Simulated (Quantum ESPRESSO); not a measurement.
# Complex bands of LiMgF3 (cubic perovskite type) under compression and tension, part 3 of 4

How does squeezing or stretching LiMgF3 (cubic perovskite type) change its quality as a tunnel barrier?

Quantum ESPRESSO 7.5; plane-wave DFT, PBE, GBRV ultrasoft pseudopotentials.

So far: The starting structure; Ground state, a = 3.69 Å; Complex band structure, a = 3.69 Å; Ground state, a = 3.807 Å.

The structure was built from a prototype and need not be the compound's stable phase.

## (5) Complex bands with pwcond.x, a = 3.807 Å

Level of this step: complex band structure by pwcond; plane-wave DFT, PBE, GBRV ultrasoft pseudopotentials (Quantum ESPRESSO).

File a1.cbs.in:

```
&inputcond
  outdir = './out'
  prefixl = 'a1.scf'
  band_file = 'a1.cbs'
  ikind = 0
  ewind = 4.0
  epsproj = 1e-05
  nz1 = 7
  energy0 = 9.45
  denergy = -0.35
/
3
  0.00000000 0.00000000 1.00000000
  0.50000000 0.00000000 1.00000000
  0.50000000 0.50000000 1.00000000
31
```

The run is started by

```console
$ OMP_NUM_THREADS=1 mpirun -n 2 pwcond.x -in a1.cbs.in > a1.cbs.out
```

The log of the run:

```text
[banner, memory and clock lines left out]
Program PWCOND v.7.5 starts
[citation notice left out]

[...]
./out/a1.scf.save/

     IMPORTANT: XC functional enforced from input :
     Exchange-correlation= PBE
                           (   1   4   3   4   0   0   0)
     Any further DFT definition will be discarded
     Please, verify this is what you really want

     Reading collected, re-writing distributed wavefunctions

===== INPUT FILE containing the left lead =====

     GEOMETRY:

     lattice parameter (alat)  =       7.1942  a.u.
[...]
Right moving states:
   k1(2pi/a)   k2(2pi/a)   E-Ef (eV)
   0.1486932  -0.0000000  -0.7000000
   0.1486932  -0.0000000  -0.7000000
 Left moving states:
   k1(2pi/a)   k2(2pi/a)   E-Ef (eV)
  -0.1486932  -0.0000000  -0.7000000
  -0.1486932  -0.0000000  -0.7000000

---  E-Ef =   -1.0500000  k =    0.5000000   0.5000000
---  ie =         31  ik =          3
 Nchannels of the left tip =            2
 Right moving states:
   k1(2pi/a)   k2(2pi/a)   E-Ef (eV)
   0.0543078  -0.0000000  -1.0500000
   0.0543078  -0.0000000  -1.0500000
 Left moving states:
   k1(2pi/a)   k2(2pi/a)   E-Ef (eV)
  -0.0543078  -0.0000000  -1.0500000
  -0.0543078  -0.0000000  -1.0500000

[...]
```

It took 60 s on 2 MPI ranks of Intel Xeon Platinum 8375C at 2.90GHz (Ice Lake), shared host; peak memory 0.15 GiB; 2 min of CPU time.

Numbers from this step:

| Quantity | Value |
| --- | --- |
| peak of the smallest κ at the zone centre | 0.547 Å⁻¹ |
| peak of the smallest κ at (1/2, 0) | 0.718 Å⁻¹ |

K across = (0, 0) in the cell's reciprocal vectors; values within 0.0025 1/Å of each other count once, columns are sorted by size at each energy, a dash where no further value was kept. The Im kz of the slowest decaying states by energy, zero at the highest filled level of the SCF mesh:

```tsv
energy (eV)	decay 1 (Å⁻¹)	decay 2 (Å⁻¹)	decay 3 (Å⁻¹)
-1.05	0.301	1.00	1.06
-0.70	0.218	0.251	0.6
-0.35	0.183	0.34	0.553
0.00	0.315	0.528	0.679
0.35	0.391	0.638	0.756
0.70	0.443	0.719	0.808
1.05	0.481	0.782	0.847
1.40	0.508	0.834	0.877
1.75	0.527	0.878	0.899
2.10	0.54	0.915	1.05
2.45	0.546	0.931	0.947
2.80	0.547	0.941	0.975
3.15	0.542	0.948	1
3.50	0.531	0.953	1.02
3.85	0.515	0.956	1.03
4.55	0.463	0.957	1.02
4.90	0.425	0.955	1.01
5.25	0.374	0.951	1.01
5.60	0.306	0.946	1
5.95	0.202	0.94	0.993
6.30	0.933	0.984	1.13
6.65	0.924	0.975	1.14
7.00	0.914	0.966	1.14
7.35	0.903	0.955	1.15
7.70	0.891	0.944	1.15
8.05	0.878	0.931	1.13
8.40	0.863	0.918	1.10
8.75	0.055	0.847	0.904
9.10	0.04	0.83	0.888
9.45	0.812	0.872	0.99
```

## (6) Self-consistent run, a = 3.925 Å

File a2.scf.in:

```
&control
  prefix = 'a2.scf'
  outdir = './out'
  pseudo_dir = './pseudo'
  calculation = 'scf'
  tprnfor = .true.
/
&system
  ibrav = 0
  nat = 5
  ntyp = 3
  ecutwfc = 40
  ecutrho = 200
  occupations = 'fixed'
  nbnd = 21
/
&electrons
  conv_thr = 1e-09
  mixing_beta = 0.6
  electron_maxstep = 120
/
ATOMIC_SPECIES
  Li  6.9400  li_pbe_v1.4.uspp.F.UPF
  F   18.9984  f_pbe_v1.4.uspp.F.UPF
  Mg  24.3050  mg_pbe_v1.4.uspp.F.UPF
CELL_PARAMETERS angstrom
  3.92500000000000 0.00000000000000 0.00000000000000
  0.00000000000000 3.92500000000000 0.00000000000000
  0.00000000000000 0.00000000000000 3.92500000000000
ATOMIC_POSITIONS crystal
  Li  0.000000000000 0.000000000000 0.000000000000
  F   0.500000000000 0.500000000000 0.000000000000
  Mg  0.500000000000 0.500000000000 0.500000000000
  F   0.500000000000 0.000000000000 0.500000000000
  F   0.000000000000 0.500000000000 0.500000000000
K_POINTS automatic
  6 6 6 0 0 0
```

The run is started by

```console
$ OMP_NUM_THREADS=1 mpirun -n 2 pw.x -nk 2 -in a2.scf.in > a2.scf.out
```

The log of the run:

```text
[banner, memory and clock lines left out]
Program PWSCF v.7.5 starts
[...]
Message from routine setup:
[...]
number of electrons       =        34.00
     number of Kohn-Sham states=           21
     kinetic-energy cutoff     =      40.0000  Ry
     charge density cutoff     =     200.0000  Ry
[...]
number of k points=    20
[...]
Dense  grid:    19549 G-vectors     FFT dimensions: (  36,  36,  36)
[...]
Starting wfcs are   22 randomized atomic wfcs
[...]
estimated scf accuracy    <       0.23024698 Ry
[...]
estimated scf accuracy    <       0.06685081 Ry
[...]
estimated scf accuracy    <       0.00367103 Ry
[...]
estimated scf accuracy    <       0.00017117 Ry
[...]
estimated scf accuracy    <       0.00000873 Ry
[...]
estimated scf accuracy    <       0.00000066 Ry
[...]
estimated scf accuracy    <          9.1E-09 Ry
[...]
estimated scf accuracy    <          2.2E-09 Ry
[...]
highest occupied, lowest unoccupied level (ev):     0.6016    6.4063
!    total energy              =    -286.30723415 Ry
     estimated scf accuracy    <          1.6E-11 Ry
[...]
one-electron contribution =    -210.39339263 Ry
     hartree contribution      =     115.65780009 Ry
     xc contribution           =     -48.73897030 Ry
     ewald contribution        =    -142.83267131 Ry
     convergence has been achieved in   9 iterations
[...]
Total force =     0.000000     Total SCF correction =     0.000000
[...]
```

Elapsed: 5.6 s, on 2 MPI ranks; peak memory 0.2 GiB.

Numbers from this step:

```
free energy                          : -3895.4084 eV
valence top, on the run's zero       : 0.6016 eV
conduction bottom, on the run's zero : 6.406 eV
gap by band count                    : 5.805 eV
```

The run needed 9 iterations to bring the estimated error under 1e-09 Ry.

## (7) Complex bands with pwcond.x, a = 3.925 Å

a2.cbs.in, as its differences from the input of step 5:

```diff
@@ -2,4 +2,4 @@
   outdir = './out'
-  prefixl = 'a1.scf'
-  band_file = 'a1.cbs'
+  prefixl = 'a2.scf'
+  band_file = 'a2.cbs'
   ikind = 0
```

The run is started by

```console
$ OMP_NUM_THREADS=1 mpirun -n 2 pwcond.x -in a2.cbs.in > a2.cbs.out
```

The log of the run:

```text
[banner, memory and clock lines left out]
Program PWCOND v.7.5 starts
[citation notice left out]

[...]
./out/a2.scf.save/

     IMPORTANT: XC functional enforced from input :
     Exchange-correlation= PBE
                           (   1   4   3   4   0   0   0)
     Any further DFT definition will be discarded
     Please, verify this is what you really want

     Reading collected, re-writing distributed wavefunctions

===== INPUT FILE containing the left lead =====

     GEOMETRY:

     lattice parameter (alat)  =       7.4172  a.u.
[...]
---  E-Ef =   -0.7000000  k =    0.5000000   0.5000000
---  ie =         30  ik =          3
 Nchannels of the left tip =            2
 Right moving states:
   k1(2pi/a)   k2(2pi/a)   E-Ef (eV)
   0.1200348  -0.0000000  -0.7000000
   0.1200348  -0.0000000  -0.7000000
 Left moving states:
   k1(2pi/a)   k2(2pi/a)   E-Ef (eV)
  -0.1200347  -0.0000000  -0.7000000
  -0.1200347  -0.0000000  -0.7000000

---  E-Ef =   -1.0500000  k =    0.5000000   0.5000000
---  ie =         31  ik =          3
 Nchannels of the left tip =            0
 Right moving states:
   k1(2pi/a)   k2(2pi/a)   E-Ef (eV)
 Left moving states:
   k1(2pi/a)   k2(2pi/a)   E-Ef (eV)

[...]
```

Elapsed: 64 s, on 2 MPI ranks; peak memory 0.15 GiB.

Numbers from this step:

```
peak of the smallest κ at the zone centre : 0.532 Å⁻¹
energy of the peak at the zone centre     : 2.45 eV
peak of the smallest κ at (1/2, 0)        : 0.715 Å⁻¹
```

K across = (0, 0) in the cell's reciprocal vectors; values within 0.0025 1/Å of each other count once, columns are sorted by size at each energy, a dash where no further value was kept. The Im kz of the slowest decaying states by energy, zero at the highest filled level of the SCF mesh:

```tsv
energy (eV)	decay 1 (Å⁻¹)	decay 2 (Å⁻¹)	decay 3 (Å⁻¹)
-1.05	0.48	0.985	1.11
-0.70	0.793	1	1.73
-0.35	0.166	0.314	0.519
0.00	0.31	0.526	0.669
0.35	0.388	0.644	0.754
0.70	0.44	0.729	0.81
1.05	0.477	0.795	0.851
1.40	0.502	0.849	0.881
1.75	0.519	0.894	0.904
2.10	0.529	0.921	0.933
2.45	0.532	0.934	0.966
2.80	0.529	0.944	0.995
3.15	0.52	0.951	1.02
3.50	0.505	0.955	1.02
3.85	0.483	0.958	1.01
4.55	0.415	0.956	0.997
4.90	0.364	0.953	0.99
5.25	0.294	0.949	0.981
5.60	0.184	0.943	0.972
5.95	0.936	0.962	1.15
6.30	0.927	0.951	1.15
6.65	0.918	0.939	1.16
7.00	0.907	0.927	1.17
7.35	0.895	0.913	1.15
7.70	0.881	0.898	1.13
8.05	0.866	0.882	1.10
8.40	0.046	0.85	0.865
8.75	0.833	0.846	1.03
9.10	0.814	0.826	0.989
9.45	0.794	0.803	0.946
```

K across = (1/2, 0) in the cell's reciprocal vectors; values within 0.0025 1/Å of each other count once, columns are sorted by size at each energy, a dash where no further value was kept. The Im kz of the slowest decaying states by energy, zero at the highest filled level of the SCF mesh:

```tsv
energy (eV)	decay 1 (Å⁻¹)	decay 2 (Å⁻¹)	decay 3 (Å⁻¹)
-1.05	0.05	0.101	0.735
-0.70	0.801	0.851	1.21
0.00	0.067	0.447	0.527
0.35	0.432	0.537	0.65
1.05	0.637	0.729	0.808
1.40	0.666	0.845	0.864
2.10	0.701	0.949	1.12
2.45	0.71	0.982	1.17
2.80	0.714	1.01	1.16
3.50	0.711	1.06	1.14
3.85	0.705	1.08	1.14
4.55	0.681	1.11	1.12
4.90	0.664	1.11	1.12
5.60	0.618	1.07	1.09
5.95	0.589	1.01	1.08
6.30	0.554	0.947	1.07
7.00	0.461	0.815	1.05
7.35	0.398	0.737	1.03
8.05	0.175	0.522	1.01
8.40	0.345	0.991	1.02
9.10	0.957	0.968	1.17
9.45	0.938	1.17	1.24
```

K across = (1/2, 1/2) in the cell's reciprocal vectors; values within 0.0025 1/Å of each other count once, columns are sorted by size at each energy, a dash where no further value was kept. Im kz of the slowest decaying states against energy, zero at the highest filled level of the SCF mesh:

```tsv
energy (eV)	decay 1 (Å⁻¹)	decay 2 (Å⁻¹)	decay 3 (Å⁻¹)
-1.05	0.037	0.223	0.952
-0.70	0.445	1.21	1.32
-0.35	0.574	1.23	1.30
0.00	0.669	1.24	1.52
0.35	0.404	0.744	1.25
0.70	0.565	0.805	1.25
1.05	0.689	0.856	1.25
1.40	0.796	0.899	1.24
1.75	0.896	0.935	1.23
2.10	0.965	0.999	1.22
2.45	0.99	1.11	1.21
2.80	1.01	1.19	1.28
3.15	1.03	1.17	1.37
3.50	1.04	1.16	1.35
3.85	1.05	1.14	1.34
4.20	1.06	1.11	1.29
4.55	1.06	1.09	1.18
4.90	1.06	1.06	1.10
5.25	1.04	1.04	1.06
5.60	0.991	1.01	1.06
5.95	0.941	0.979	1.05
6.30	0.893	0.946	1.05
6.65	0.846	0.911	1.04
7.00	0.797	0.874	1.03
7.35	0.745	0.833	1.02
7.70	0.69	0.788	1.01
8.05	0.63	0.738	0.994
8.40	0.562	0.681	0.978
8.75	0.483	0.612	0.961
9.10	0.384	0.522	0.942
9.45	0.241	0.383	0.921
```

## (8) Self-consistent run, a = 4.043 Å

a3.scf.in, as its differences from the input of step 6:

```diff
@@ -1,3 +1,3 @@
 &control
-  prefix = 'a2.scf'
+  prefix = 'a3.scf'
   outdir = './out'
@@ -26,5 +26,5 @@
 CELL_PARAMETERS angstrom
-  3.92500000000000 0.00000000000000 0.00000000000000
-  0.00000000000000 3.92500000000000 0.00000000000000
-  0.00000000000000 0.00000000000000 3.92500000000000
+  4.04300000000000 0.00000000000000 0.00000000000000
+  0.00000000000000 4.04300000000000 0.00000000000000
+  0.00000000000000 0.00000000000000 4.04300000000000
 ATOMIC_POSITIONS crystal
```

The run is started by

```console
$ OMP_NUM_THREADS=1 mpirun -n 2 pw.x -nk 2 -in a3.scf.in > a3.scf.out
```

The log of the run:

```text
[banner, memory and clock lines left out]
Program PWSCF v.7.5 starts
[...]
Message from routine setup:
[...]
number of electrons       =        34.00
     number of Kohn-Sham states=           21
     kinetic-energy cutoff     =      40.0000  Ry
     charge density cutoff     =     200.0000  Ry
[...]
number of k points=    20
[...]
Dense  grid:    21247 G-vectors     FFT dimensions: (  36,  36,  36)
[...]
Starting wfcs are   22 randomized atomic wfcs
[...]
estimated scf accuracy    <       0.24007945 Ry
[...]
estimated scf accuracy    <       0.07406246 Ry
[...]
estimated scf accuracy    <       0.00439845 Ry
[...]
estimated scf accuracy    <       0.00019250 Ry
[...]
estimated scf accuracy    <       0.00001145 Ry
[...]
estimated scf accuracy    <       0.00000106 Ry
[...]
estimated scf accuracy    <          8.7E-09 Ry
[...]
estimated scf accuracy    <          1.6E-09 Ry
[...]
highest occupied, lowest unoccupied level (ev):    -0.0146    5.4354
!    total energy              =    -286.29917449 Ry
     estimated scf accuracy    <          2.3E-10 Ry
[...]
one-electron contribution =    -217.21576690 Ry
     hartree contribution      =     118.20749875 Ry
     xc contribution           =     -48.62698477 Ry
     ewald contribution        =    -138.66392157 Ry
     convergence has been achieved in   9 iterations
[...]
Total force =     0.000000     Total SCF correction =     0.000000
[...]
```

Wall time 5.1 s (2 MPI ranks); peak memory 0.21 GiB.

This step gave:

| Quantity | Value |
| --- | --- |
| free energy | -3895.2987 eV |
| valence top, on the run's zero | -0.01459 eV |
| conduction bottom, on the run's zero | 5.435 eV |
| gap by band count | 5.450 eV |

## (9) Complex band structure, a = 4.043 Å

a3.cbs.in, as its differences from the input of step 7:

```diff
@@ -2,4 +2,4 @@
   outdir = './out'
-  prefixl = 'a2.scf'
-  band_file = 'a2.cbs'
+  prefixl = 'a3.scf'
+  band_file = 'a3.cbs'
   ikind = 0
```

The run is started by

```console
$ OMP_NUM_THREADS=1 mpirun -n 2 pwcond.x -in a3.cbs.in > a3.cbs.out
```

The log of the run:

```text
[banner, memory and clock lines left out]
Program PWCOND v.7.5 starts
[citation notice left out]

[...]
./out/a3.scf.save/

     IMPORTANT: XC functional enforced from input :
     Exchange-correlation= PBE
                           (   1   4   3   4   0   0   0)
     Any further DFT definition will be discarded
     Please, verify this is what you really want

     Reading collected, re-writing distributed wavefunctions

===== INPUT FILE containing the left lead =====

     GEOMETRY:

     lattice parameter (alat)  =       7.6402  a.u.
[...]
---  E-Ef =   -0.7000000  k =    0.5000000   0.5000000
---  ie =         30  ik =          3
 Nchannels of the left tip =            2
 Right moving states:
   k1(2pi/a)   k2(2pi/a)   E-Ef (eV)
   0.0880775  -0.0000000  -0.7000000
   0.0881121  -0.0000000  -0.7000000
 Left moving states:
   k1(2pi/a)   k2(2pi/a)   E-Ef (eV)
  -0.0880775  -0.0000000  -0.7000000
  -0.0881121  -0.0000000  -0.7000000

---  E-Ef =   -1.0500000  k =    0.5000000   0.5000000
---  ie =         31  ik =          3
 Nchannels of the left tip =            0
 Right moving states:
   k1(2pi/a)   k2(2pi/a)   E-Ef (eV)
 Left moving states:
   k1(2pi/a)   k2(2pi/a)   E-Ef (eV)

[...]
```

The job ended after 71 s (2 MPI ranks; peak memory 0.16 GiB).

Read from the output:

| Property | Result |
| --- | --- |
| peak of the smallest κ at the zone centre | 0.517 Å⁻¹ |
| energy of the peak at the zone centre | 2.1 eV |
| peak of the smallest κ at (1/2, 0) | 0.711 Å⁻¹ |

K across = (0, 0) in the cell's reciprocal vectors; values within 0.0025 1/Å of each other count once, columns are sorted by size at each energy, a dash where no further value was kept. Im kz of the slowest decaying states against energy, zero at the highest filled level of the SCF mesh:

```tsv
energy (eV)	decay 1 (Å⁻¹)	decay 2 (Å⁻¹)	decay 3 (Å⁻¹)
-1.05	0.217	0.585	0.962
-0.70	0.885	0.981	1.73
-0.35	0.145	0.283	0.478
0.00	0.305	0.524	0.66
0.35	0.385	0.65	0.753
0.70	0.437	0.739	0.812
1.05	0.473	0.808	0.854
1.40	0.496	0.864	0.885
1.75	0.51	0.908	0.911
2.10	0.517	0.925	0.95
2.45	0.517	0.937	0.985
2.80	0.51	0.947	1.01
3.15	0.496	0.953	1.00
3.50	0.476	0.956	0.996
3.85	0.447	0.958	0.989
4.55	0.359	0.955	0.972
4.90	0.29	0.951	0.962
5.25	0.18	0.946	0.952
5.60	0.939	1.16	1.24
5.95	0.927	0.93	1.17
6.30	0.914	0.921	1.18
6.65	0.899	0.91	1.18
7.00	0.883	0.898	1.15
7.35	0.866	0.884	1.13
7.70	0.847	0.869	1.10
8.05	0.034	0.826	0.853
8.40	0.804	0.835	1.03
8.75	0.78	0.816	0.989
9.10	0.753	0.796	0.947
9.45	0.724	0.773	0.9
```

(Part 3 of 4 ends here.)

[Logs are printed without paths, hosts, clocks, repeated set-up lines and the standing remarks that a program may print on its own settings, such as how far it seeks lower states.]

[Hosts, paths, dates, database ids (printed as entryN), source tags and the programs' standing remarks are cut or masked in the printed files.]

[Maps of the electrostatic potential energy from the unnamed code leave out the sawtooth potential of an applied field or a dipole correction, so their vacuum need not be flat; planar profiles and work functions include it.]
